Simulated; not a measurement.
**Vibrations of species on Ru(0001)**

Aim: bond lengths and vibrational modes of species bound on Ru(0001).

Calculated with an electronic-structure code; DFT PBE, scalar-relativistic, plane waves, PAW; PAW set soft_1.

## 1. The bulk crystal behind the slab

The structure is hexagonal, space group P6_3/mmc (No. 194). Conventional cell: a = 2.720 Å, b = 2.720 Å, c = 4.290 Å, α = 90.00°, β = 90.00°, γ = 120.00°. Nearest to Ru lie 12 Ru at 2.66 to 2.72 Å.

## 2. Relaxation of the host

The host crystal is relaxed at the same level, and its volume sets the scale of the cells that follow.

File input.yaml:

```yaml
crystal:
  lattice:
    - [2.72, 0.0, 0.0]
    - [-1.36, 2.3555890983, 0.0]
    - [0.0, 0.0, 4.29]
  atoms:
    - { symbol: Ru, position: [0.3333333333, 0.6666666667, 0.25] }
    - { symbol: Ru, position: [0.6666666667, 0.3333333333, 0.75] }
kpoints:
  mp_grid: { grid: [21, 21, 12] }
hamiltonian:
  xc: pbe
  pseudopotentials: { kind: paw, paw: { folder: soft_1 } }
scf:
  occupations: { method: methfessel_paxton, width: 0.15 }
output:
  forces: true
  stress: true
  eigenvalues: true
relax:
  adjacent_minimum: "off"
  f_tol: 0.002
  max_steps: 60
  cell: { stress_tol: 0.02 }
```

Command:

```bash
> dft run input.yaml --threads 8 --pin off --max-ram 20480MiB --backend cpu --events-out ev --progress --plain --runs-dir out
```

Numbers of over 12 decimals in the logs are rounded to 6 here.

What it wrote:

```text
The last accepted step is kept in <dir> (removed where the run ends without a failure and the disk answers)
Engine: dft, aarch64-unknown-linux-gnu
Pseudopotentials: kind: paw
Pseudopotential: Ru, paw, valence charge 16, recommended cutoff 420 eV (normal), soft_1/Ru.paw
Functional definition: PBE
  parameter kappa = 0.804
  parameter beta = 0.066725
  exchange = pbe_x(kappa = kappa, mu = beta*pi^2/3)
[...]
--- Relaxed structure (4 steps of the walk, 3 accepted, 1 SCFs on fresh bases) ---
  F+E_penalty+E_count = -11757.46609273 eV   max|allowed force component| = 3.701e-17 eV/Å   (the final SCF, on the basis selected at the relaxed cell)
  cell:  # Å, volume = 27.5271 Å³
    - [2.721134, 0.0, 0]
    - [-1.360567, 2.356571, 0]
    - [0, 0, 4.292687]
  atoms:
    - { symbol: Ru, position: [0.333333, 0.666667, 0.25] }
    - { symbol: Ru, position: [0.666667, 0.333333, 0.750000] }
[key lines of the parts left out:]
SCF converged after 4 iterations
Free energy (F): -11757.466093 eV
Fermi energy:    22.945617 eV
P = ⅓ Tr σ = 0.0014 GPa (0.014 kbar)
```

Wall time 9.5 s (8 threads of Arm Neoverse N1, shared host); peak memory 0.48 GiB; 68 s of CPU time.

Little changed from the start: no atom moved by 0.005 Å and no cell edge by 0.1 %.

Numbers from this step:

```
pressure          : 0.001444 GPa
volume per atom   : 13.76 Å³
gap on the k-mesh : 0 eV
```

The forces vanish by symmetry.

## 3. Relaxation in the fixed cell: N at the hcp hollow site, 1 monolayer

The slab carries N at the hcp hollow site, 1 monolayer. The typed slab is scaled evenly to the volume of the relaxed bulk, at the typed c/a. The lowest layers are held, and the other atoms relax. The program lengthens the typed cell of 22.8 Å along the normal to 39.3 Å, as its cut-off of the electrostatics needs, and moves no atom.

System of this step: N at the hcp hollow site, 1 monolayer on Ru(0001). The cell holds 5 atoms: 4 Ru and 1 N. Its edges and angles: a = 2.721 Å, b = 2.721 Å, c = 39.332 Å, α = 90.0°, β = 90.0°, γ = 60.0°. It derives from Ru. Vacuum lies along c.

File input.yaml:

```yaml
crystal:
  lattice:
    - [2.7213240743, 0.0, 0.0]
    - [1.3606620371, 2.3567366824, 0.0]
    - [0.0, 0.0, 22.7731603988]
  atoms:
    - { symbol: Ru, position: [0.666667, 0.666667, 0.329495] }
    - { symbol: Ru, position: [0.0, 0.0, 0.423731] }
    - { symbol: Ru, position: [0.666667, 0.666667, 0.517967] }
    - { symbol: Ru, position: [0.0, 0.0, 0.612202] }
    - { symbol: "N", position: [0.666667, 0.666667, 0.670505] }
  periodic: [true, true, false]
kpoints:
  mp_grid: { grid: [12, 12, 1] }
hamiltonian:
  xc: pbe
  pseudopotentials: { kind: paw, paw: { folder: soft_1 } }
scf:
  occupations: { method: methfessel_paxton, width: 0.15 }
output:
  forces: true
  eigenvalues: true
relax:
  adjacent_minimum: "off"
  f_tol: 0.003
  max_steps: 120
  constraints: [{ sites: [0, 1] }]
```

What it wrote:

```text
Warning: crystal.periodic: the lattice vector that does not repeat stood 0.000° off the slab's normal, 22.773 Å along it as the deck builds it. The run solves the slab on a vector along the normal, 39.332 Å long, with every atom where it was (on the deck's vector they left 15.01 Å outside them, and the widest stretch free of ions among them is 2.15 Å). A fractional position that the run reports is one of the run's ce [...]
Warning: the atoms were moved onto the symmetric positions of the space group found under crystal.symmetry.tolerance 1.0e-5 (fractional; no operation is sought that the atoms, as they stand in a round, miss by more than twice it, and no atom is moved by as much as it), and the run uses the moved positions. Before a round's move an operation carried an atom to 1.63e-6 Å from where it should land, the largest such dist [...]
[...]
crystal.periodic: the lattice vector that does not repeat stood 0.000° off the slab's normal, 22.773 Å along it as the deck builds it. The run solves the slab on a vector along the normal, 39.332 Å long, with every atom where it was (on the deck's vector they left 15.01 Å outside them, and the widest stretch free of ions among them is 2.15 Å). A fractional position that the run reports is one of the run's cell, which [...]
[...]
Crystal: 5 atoms, lattice volume = 252.252 Å³
Basis set: ecut = 420 eV, 4973 PW (Γ), exchange–correlation on 40×40×540 points (8 copies of the dense FFT grid, shifted against one another)
Bands: 42, of which v1, the nominal top of the filled ones, is band 35 counted from 1 (34 counted from 0)
Symmetry: 6 space group operations
[...]
k-points: 19 of 144 (time reversal used)
[...]
SCF iter   1: F=—  HF=-23901.168880 eV  |F-HF|=—  |Δ(HF+E_count)|=         —  Δρ=8.67e-2  dr2=3.93e1  ethr=3.10e-3  ⟨swp⟩=16.1  Hψ=6037  notcnv=0
[...]
SCF iter  14: F=-23896.279736 eV  HF=-23896.279736 eV  |F-HF|=1.83e-9  |Δ(HF+E_count)|=   2.24e-7  S|Δr|=    0.00e0  Δρ=4.59e-6  dr2=9.95e-8  ethr=3.26e-10  ⟨swp⟩=16.2  Hψ=6097  notcnv=0
SCF 1 converged in 14 iterations: F = -23896.279736 eV  dr2 = 9.95e-8
[...]
relax step   1: F+E_penalty+E_count = -23896.27973592 eV  Δ(F+E_penalty+E_count) = +0.000e0 eV  max|allowed force component| = 2.469e0 eV/Å  Δτ_max = 0.0000 Å  (14 SCF iters, dr2 threshold 2.25e-7 eV, accepted)
[...]
SCF iter   7: F=-23896.401790 eV  HF=-23896.401787 eV  |F-HF|=3.19e-6  |Δ(HF+E_count)|=   4.06e-6  S|Δr|=    0.00e0  Δρ=3.03e-5  dr2=5.90e-6  ethr=1.06e-7  ⟨swp⟩=9.9  Hψ=3878  notcnv=0
SCF 2 converged in 7 iterations: F = -23896.401790 eV  dr2 = 5.90e-6
relax step   2: F+E_penalty+E_count = -23896.40178974 eV  Δ(F+E_penalty+E_count) = -1.221e-1 eV  max|allowed force component| = 7.945e-1 eV/Å  Δτ_max = 0.1623 Å  (7 SCF iters, dr2 threshold 1.00e-4 eV, accepted)
[...]
SCF iter   8: F=-23896.433148 eV  HF=-23896.433145 eV  |F-HF|=2.09e-6  |Δ(HF+E_count)|=   6.06e-6  S|Δr|=    0.00e0  Δρ=1.58e-5  dr2=6.60e-7  ethr=5.72e-8  ⟨swp⟩=7.6  Hψ=4302  notcnv=0
SCF 3 converged in 8 iterations: F = -23896.433148 eV  dr2 = 6.60e-7
relax step   3: F+E_penalty+E_count = -23896.43314751 eV  Δ(F+E_penalty+E_count) = -3.136e-2 eV  max|allowed force component| = 1.060e-1 eV/Å  Δτ_max = 0.1161 Å  (8 SCF iters, dr2 threshold 3.95e-5 eV, accepted)
[...]
relax step   4: F+E_penalty+E_count = -23896.43352977 eV  Δ(F+E_penalty+E_count) = -3.823e-4 eV  max|allowed force component| = 5.305e-3 eV/Å  Δτ_max = 0.0104 Å  (6 SCF iters, dr2 threshold 7.03e-7 eV, accepted)
SCF iter   1: F=—  HF=-23896.433451 eV  |F-HF|=—  |Δ(HF+E_count)|=         —  Δρ=2.02e-5  dr2=1.31e-6  ethr=1.15e-7  ⟨swp⟩=2.2  Hψ=1311  notcnv=0
[...]
SCF iter   5: F=-23896.433531 eV  HF=-23896.433531 eV  |F-HF|=2.71e-8  |Δ(HF+E_count)|=   2.84e-8  S|Δr|=    0.00e0  Δρ=8.26e-7  dr2=4.30e-9  ethr=1.30e-11  ⟨swp⟩=11.1  Hψ=4575  notcnv=0
SCF 5 converged in 5 iterations: F = -23896.433531 eV  dr2 = 4.30e-9
relax step   5: F+E_penalty+E_count = -23896.43353131 eV  Δ(F+E_penalty+E_count) = -1.532e-6 eV  max|allowed force component| = 1.516e-3 eV/Å  Δτ_max = 0.0003 Å  (5 SCF iters, accepted)
SCF converged after 5 iterations
[...]
Free energy (F): -23896.433531 eV
[...]
Internal energy: -23896.426553 eV  (E = F + TS)
E sigma→0 (E₀):  -23896.431787 eV
Entropy (-TS):   -0.006978 eV (-1.396 meV/atom)
Fermi energy:    -6.058367 eV
[...]
--- Forces (eV/Å), atoms counted from 1 ---
  atom   1  Ru     0.00000000    -0.00000000     0.89427278
  atom   2  Ru    -0.00000000    -0.00000000    -0.89550933
  atom   3  Ru    -0.00000000     0.00000000     0.00151568
  atom   4  Ru     0.00000000     0.00000000     0.00014176
  atom   5  N     -0.00000000     0.00000000    -0.00044066
  max |Σ_I F_I| component: 1.98e-5 eV/Å
--- Band table (eV; the first three rows and the last of 19) ---
  k-point 0: bands = [... 31 lower, -7.7633, -7.7633, -7.5917, -6.6488, -6.6488, -6.0491, -5.5908, -5.5908, ... 3 higher]
  k-point 1: bands = [... 31 lower, -7.8316, -7.7403, -7.6903, -6.7748, -6.7074, -6.2383, -5.9553, -5.6175, ... 3 higher]
  k-point 2: bands = [... 31 lower, -7.8638, -7.7993, -7.3041, -7.1908, -6.7274, -6.2247, -6.0050, -5.6818, ... 3 higher]
  k-point 18: bands = [... 31 lower, -7.9264, -7.2213, -5.9862, -5.6973, -5.5617, -5.2212, -5.0195, -3.8579, ... 3 higher]
--- Relaxed structure (5 steps of the walk, 5 accepted, 0 SCFs on fresh bases) ---
  F+E_penalty+E_count = -23896.43353131 eV   max|allowed force component| = 1.516e-3 eV/Å
  cell:  # Å, volume = 252.2520 Å³
    - [2.721325, 2.8867527387125387e-11, 0.0]
    - [1.360662, 2.356736, 0.0]
    - [0.0, 0.0, 39.331751]
  atoms:
    - { symbol: Ru, position: [0.666667, 0.666667, 0.190778] }
    - { symbol: Ru, position: [-5.181041134514458e-17, 1.0362045211337476e-17, 0.245341] }
    - { symbol: Ru, position: [0.666667, 0.666667, 0.299805] }
    - { symbol: Ru, position: [-4.690768660967856e-17, 9.464784310814935e-18, 0.357372] }
    - { symbol: N, position: [0.666667, 0.666667, 0.387634] }
```

Run time: 30 s. Hardware: 8 threads; peak memory 0.82 GiB; 3.7 min of CPU time.

This run has no spin polarisation although its electron count is odd.

The steps of the relaxation:

| step | energy less that of the first step (eV) | largest force component (eV/Å) |
| --- | --- | --- |
| 1 | 0.0000 | 2.4685 |
| 2 | -0.1221 | 0.7945 |
| 3 | -0.1534 | 0.1060 |
| 4 | -0.1538 | 0.0053 |
| 5 | -0.1538 | 0.0015 |

The run keeps the 6 symmetry operations that it works with, so distortions that break them were not tested.

The atoms that moved most (Å):

| atom | dx | dy | dz | length |
| --- | --- | --- | --- | --- |
| Ru4 | 0.000 | 0.000 | 0.114 | 0.114 |
| N5 | 0.000 | 0.000 | -0.023 | 0.023 |

The relaxed structure:

```
Ru N
1.0
     2.72132    0.00000    0.00000
     1.36066    2.35674    0.00000
     0.00000    0.00000   39.33175
Ru N
4 1
Cartesian
  2.7213 1.5712 7.5036
  0.0000 0.0000 9.6497
  2.7213 1.5712 11.7919
  0.0000 0.0000 14.0561
  2.7213 1.5712 15.2463
```

The largest force component left on a free atom is 1.5 meV/Å.

## 4. Modes of the chosen sites: N at the hcp hollow site, 1 monolayer

Only 2 sites are displaced (1 Ru and 1 N), with their periodic images, and all others stay at rest. This gives the modes that are localised on these sites for less work than the whole matrix.

input.yaml, the sections that differ from step 3:

```yaml
crystal:
  lattice:
    - [2.7213245951, 0.0, 0.0]
    - [1.3606622975, 2.3567362314, 0.0]
    - [0.0, 0.0, 39.3317508552]
  atoms:
    - { symbol: Ru, position: [0.6666666667, 0.6666666667, 0.1907782472] }
    - { symbol: Ru, position: [0.0, 0.0, 0.2453410748] }
    - { symbol: Ru, position: [0.6666666667, 0.6666666667, 0.2998051132] }
    - { symbol: Ru, position: [0.0, 0.0, 0.3573716952] }
    - { symbol: "N", position: [0.6666666667, 0.6666666667, 0.3876343648] }
  periodic: [true, true, false]
output:
  eigenvalues: true
phonons:
  method: fd
  supercell: [1, 1, 1]
  displaced_sites: [3, 4]
  rigid_motions: translations
# kpoints, hamiltonian, scf: as in step 3
# relax: removed
```

What it wrote:

```text
[...]
Crystal: 5 atoms, lattice volume = 252.252 Å³
Basis set: ecut = 420 eV, 4973 PW (Γ), exchange–correlation on 40×40×540 points (8 copies of the dense FFT grid, shifted against one another)
Bands: 42, of which v1, the nominal top of the filled ones, is band 35 counted from 1 (34 counted from 0)
Symmetry: 6 space group operations
k-points: 19 of 144 (time reversal used)
[...]
SCF iter   1: F=—  HF=-23901.576959 eV  |F-HF|=—  |Δ(HF+E_count)|=         —  Δρ=8.74e-2  dr2=3.66e1  ethr=3.10e-3  ⟨swp⟩=16.6  Hψ=6094  notcnv=0
[...]
SCF iter  18: F=-23896.433531 eV  HF=-23896.433531 eV  |F-HF|=2.62e-10  |Δ(HF+E_count)|=   2.22e-9  S|Δr|=    0.00e0  Δρ=8.27e-8  dr2=4.08e-11  ethr=1.00e-12  ⟨swp⟩=17.2  Hψ=5277  notcnv=0
SCF 1 converged in 18 iterations: F = -23896.433531 eV  dr2 = 4.08e-11
[...]
Symmetry: 2 space group operations
k-points: 43 of 144 (time reversal used)
[...]
SCF iter  11: F=-23896.433492 eV  HF=-23896.433492 eV  |F-HF|=2.40e-10  |Δ(HF+E_count)|=  4.95e-10  S|Δr|=    0.00e0  Δρ=4.63e-8  dr2=4.73e-12  ethr=1.00e-12  ⟨swp⟩=11.5  Hψ=13444  notcnv=0
SCF 2 converged in 11 iterations: F = -23896.433492 eV  dr2 = 4.73e-12
[...]
SCF iter   6: F=-23896.433492 eV  HF=-23896.433492 eV  |F-HF|=1.46e-10  |Δ(HF+E_count)|=  4.37e-10  S|Δr|=    0.00e0  Δρ=3.30e-8  dr2=3.23e-12  ethr=1.00e-12  ⟨swp⟩=11.2  Hψ=13333  notcnv=0
SCF 3 converged in 6 iterations: F = -23896.433492 eV  dr2 = 3.23e-12
[...]
SCF iter  10: F=-23896.433501 eV  HF=-23896.433501 eV  |F-HF|=0.00e0  |Δ(HF+E_count)|=  3.93e-10  S|Δr|=    0.00e0  Δρ=2.30e-8  dr2=3.00e-12  ethr=1.00e-12  ⟨swp⟩=11.7  Hψ=13922  notcnv=0
SCF 4 converged in 10 iterations: F = -23896.433501 eV  dr2 = 3.00e-12
[...]
SCF iter   6: F=-23896.433502 eV  HF=-23896.433502 eV  |F-HF|=2.91e-11  |Δ(HF+E_count)|=  5.82e-11  S|Δr|=    0.00e0  Δρ=1.90e-8  dr2=1.16e-12  ethr=1.00e-12  ⟨swp⟩=11.4  Hψ=13144  notcnv=0
SCF 5 converged in 6 iterations: F = -23896.433502 eV  dr2 = 1.16e-12
SCF converged after 18 iterations
[...]
Free energy (F): -23896.433531 eV
[...]
Internal energy: -23896.426553 eV  (E = F + TS)
E sigma→0 (E₀):  -23896.431787 eV
Entropy (-TS):   -0.006978 eV (-1.396 meV/atom)
Fermi energy:    -6.058217 eV
[...]
--- Forces (eV/Å), atoms counted from 1 ---
  atom   1  Ru     0.00000000    -0.00000000     0.89427405
  atom   2  Ru    -0.00000000     0.00000000    -0.89550031
  atom   3  Ru     0.00000000     0.00000000     0.00151065
  atom   4  Ru     0.00000000    -0.00000000     0.00010672
  atom   5  N      0.00000000     0.00000000    -0.00039273
  max |Σ_I F_I| component: 1.62e-6 eV/Å
--- Band table (eV; the first three rows and the last of 19) ---
  k-point 0: bands = [... 31 lower, -7.7631, -7.7631, -7.5916, -6.6486, -6.6486, -6.0489, -5.5907, -5.5907, ... 3 higher]
  k-point 1: bands = [... 31 lower, -7.8314, -7.7401, -7.6901, -6.7746, -6.7072, -6.2382, -5.9552, -5.6174, ... 3 higher]
  k-point 2: bands = [... 31 lower, -7.8637, -7.7991, -7.3039, -7.1906, -6.7272, -6.2245, -6.0049, -5.6816, ... 3 higher]
  k-point 18: bands = [... 31 lower, -7.9263, -7.2211, -5.9860, -5.6971, -5.5615, -5.2210, -5.0193, -3.8577, ... 3 higher]
--- Phonons: 4 displaced members + reference (amplitude 0.0025 Å, Σ member SCF iterations 33) ---
  symmetry images taken by strict's conditions (phonons.symmetry_images: auto; settled by no image being taken that strict refuses)
  force constants formed among 2 of 5 sites (Ru 3, N 4); the other 3 at rest. The modes move the named sites alone.
  the frequencies, the zero-point energy and the sums are of the block with the acoustic sum rule laid on its rows. Row sums over every site: 7.5e-4 eV/Å² at the most
  transpose residual: 1.2e-4 eV/Å²
  largest component of a force at the reference: 3.9e-4 eV/Å on a named site, 9.0e-1 eV/Å on a site at rest
  frequencies among the named sites at Γ of the cell (cm⁻¹): 68.40 68.40 120.11 425.09 425.09 524.63
  unstable modes among the named sites: 0
  frequencies as built, with no sum rule (cm⁻¹): 68.40 68.40 120.10 425.09 425.09 524.62
  zero-point energy: 0.101154 eV/cell   skipped modes (ω ≤ 0): 0
  not written: the harmonic force-constant file, the file of eigenvectors (these modes' are written with the force constants), the density of states and the dispersion, which are of every site
```

The job ended after 47 s (8 threads; peak memory 0.95 GiB).

The other atoms of the cell are at rest; shares are of the kinetic energy, a minus sign marks an imaginary mode, and where like sites share a mode the one named is one choice of several. Modes of the displaced sites:

| mode | frequency (cm⁻¹) | share of Ru (%) | share of N (%) | site with the largest share | its share (%) |
| --- | --- | --- | --- | --- | --- |
| 1 | 68.4 | 87 | 13 | Ru4 | 87 |
| 2 | 68.4 | 87 | 13 | Ru4 | 87 |
| 3 | 120.1 | 88 | 12 | Ru4 | 88 |
| 4 | 425.1 | 13 | 87 | N5 | 87 |
| 5 | 425.1 | 13 | 87 | N5 | 87 |
| 6 | 524.6 | 12 | 88 | N5 | 88 |

The same force constants with another mass on the added atoms, against the natural mean mass; listed are the real modes with at least half of their motion on these atoms, followed through small steps of mass, less those that pass through avoided crossings, where the squared overlap of new and old mass-weighted patterns is under 0.8. Modes after a change of mass:

| substitution | mode | frequency (cm⁻¹) | after (cm⁻¹) | ratio |
| --- | --- | --- | --- | --- |
| 15N | 4 | 425.1 | 412.6 | 1.03 |
| 15N | 5 | 425.1 | 412.6 | 1.03 |
| 15N | 6 | 524.6 | 509.2 | 1.03 |

The highest mode of the block lies at 524.6 cm⁻¹; the acoustic sum rule moved it by 0.0 cm⁻¹.

## 5. Relaxation in the fixed cell: N at the hcp hollow site, 0.5 monolayer

The slab carries N at the hcp hollow site, 0.5 monolayer. The typed slab is scaled evenly to the volume of the relaxed bulk, at the typed c/a. The lowest layers are held, and the other atoms relax. The program lengthens the typed cell of 22.8 Å along the normal to 39.3 Å, as its cut-off of the electrostatics needs, and moves no atom.

System of this step: N at the hcp hollow site, 0.5 monolayer on Ru(0001). The cell holds 9 atoms: 8 Ru and 1 N. Its edges and angles: a = 5.443 Å, b = 2.721 Å, c = 39.332 Å, α = 90.0°, β = 90.0°, γ = 60.0°. It derives from Ru. Vacuum lies along c.

File input.yaml:

```yaml
crystal:
  lattice:
    - [5.4426481486, 0.0, 0.0]
    - [1.3606620371, 2.3567366824, 0.0]
    - [0.0, 0.0, 22.7731603988]
  atoms:
    - { symbol: Ru, position: [0.833333, 0.666667, 0.329495] }
    - { symbol: Ru, position: [0.333333, 0.666667, 0.329495] }
    - { symbol: Ru, position: [0.0, 0.0, 0.423731] }
    - { symbol: Ru, position: [0.5, 0.0, 0.423731] }
    - { symbol: Ru, position: [0.833333, 0.666667, 0.517967] }
    - { symbol: Ru, position: [0.333333, 0.666667, 0.517967] }
    - { symbol: Ru, position: [0.0, 0.0, 0.612202] }
    - { symbol: Ru, position: [0.5, 0.0, 0.612202] }
    - { symbol: "N", position: [0.333333, 0.666667, 0.670505] }
  periodic: [true, true, false]
kpoints:
  mp_grid: { grid: [6, 12, 1] }
hamiltonian:
  xc: pbe
  pseudopotentials: { kind: paw, paw: { folder: soft_1 } }
scf:
  occupations: { method: methfessel_paxton, width: 0.15 }
output:
  forces: true
  eigenvalues: true
relax:
  adjacent_minimum: "off"
  f_tol: 0.003
  max_steps: 120
  constraints: [{ sites: [0, 1, 2, 3] }]
```

What it wrote:

```text
[...]
Crystal: 9 atoms, lattice volume = 504.504 Å³
Basis set: ecut = 420 eV, 9861 PW (Γ), exchange–correlation on 80×40×540 points (8 copies of the dense FFT grid, shifted against one another)
Bands: 80, of which v1, the nominal top of the filled ones, is band 67 counted from 1 (66 counted from 0)
Symmetry: 2 space group operations
[...]
k-points: 25 of 72 (time reversal used)
[...]
atoms:
    - { symbol: Ru, position: [0.833333, 0.666667, 0.190778] }
    - { symbol: Ru, position: [0.333333, 0.666667, 0.190778] }
    - { symbol: Ru, position: [0.0, 0.0, 0.245341] }
    - { symbol: Ru, position: [0.500000, 0, 0.245341] }
    - { symbol: Ru, position: [0.831038, 0.668962, 0.300091] }
    - { symbol: Ru, position: [0.337841, 0.662159, 0.299787] }
    - { symbol: Ru, position: [-0.015415, 0.015415, 0.353913] }
    - { symbol: Ru, position: [0.502495, -0.00249509, 0.355972] }
    - { symbol: N, position: [0.307685, 0.692315, 0.382403] }
[key lines of the parts left out:]
SCF converged after 5 iterations
Free energy (F): -47410.033377 eV
Fermi energy:    -5.445478 eV
```

Wall time 3.9 min (8 threads); peak memory 2.1 GiB.

Step by step:

| step | energy less that of the first step (eV) | largest force component (eV/Å) |
| --- | --- | --- |
| 1 | 0.0000 | 2.9695 |
| 2 | -0.3424 | 1.4472 |
| 3 | -0.2679 | 0.9560 |
| 4 | -0.4283 | 0.0952 |
| 5 | -0.4301 | 0.0432 |
| 6 | -0.4304 | 0.0142 |
| 7 | -0.4305 | 0.0057 |
| 8 | -0.4305 | 0.0007 |

Relaxation step 3 was tried and not accepted.

Forces are held to the 2 operations that the run works with; a distortion that breaks them can't arise in this run.

The atoms that moved most (Å):

| atom | dx | dy | dz | length |
| --- | --- | --- | --- | --- |
| N9 | -0.105 | 0.060 | -0.229 | 0.259 |
| Ru7 | -0.063 | 0.036 | -0.022 | 0.076 |
| Ru8 | 0.010 | -0.006 | 0.059 | 0.060 |
| Ru6 | 0.018 | -0.011 | -0.005 | 0.022 |
| Ru5 | -0.009 | 0.005 | 0.007 | 0.013 |

The largest force component left on a free atom is 0.75 meV/Å.

(Continued in part 2 of 2.)

[Logs are printed without paths, hosts, clocks, repeated set-up lines and the standing remarks that a program may print on its own settings, such as how far it seeks lower states.]

[Hosts, paths, dates, database ids (printed as entryN), source tags and the programs' standing remarks are cut or masked in the printed files.]
